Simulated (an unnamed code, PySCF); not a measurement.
Energy difference 2 R1 → P1 + P2, each structure at its B3LYP-D3(BJ)/def2-TZVP stationary point, reached from a drawn start (curvature not checked).
P1: I4Te (SMILES I[Te](I)(I)I), charge 0, multiplicity 1.
R1, I3Te (SMILES I[Te](I)I) (charge 0, multiplicity 2):
```
atom    x (Å)    y (Å)    z (Å)
----  -------  -------  -------
Te    -0.0016  -0.0025  -0.4676
I      2.7376  -0.0084   0.1488
I     -1.3565   2.3769   0.1523
I     -1.3796  -2.3660   0.1667
```
P2, I2Te (SMILES I[Te]I) (charge 0, multiplicity 1, Z-matrix in Å and degrees):
```
Te
I 1 2.7174
I 1 2.7174 2 101.73
```

P less R. No zero-point or thermal terms; singlets are restricted closed shells; open shells are unrestricted; no spin–orbit coupling.

Codes used: unnamed code (Gaussian basis) for Hartree–Fock, density functionals and correlated methods; PySCF for M06-2X and the D3/D4 terms. All values are computed, each at the level named. Elements past Kr take the def2 small-core potentials, without spin–orbit coupling.

One of these levels gives -5.45 kcal/mol for the reaction energy. Which?
A) BLYP-D3(BJ)/def2-TZVPP
B) r2SCAN-D3(BJ)/def2-TZVPP
C) M06-2X/def2-TZVPP
D) B97M-V/def2-TZVPP

D, B97M-V/def2-TZVPP. The others give -2.86 (BLYP-D3(BJ)/def2-TZVPP), -3.34 (r2SCAN-D3(BJ)/def2-TZVPP), -8.45 (M06-2X/def2-TZVPP)

The unnamed code is a quantum-chemistry and plane-wave program.
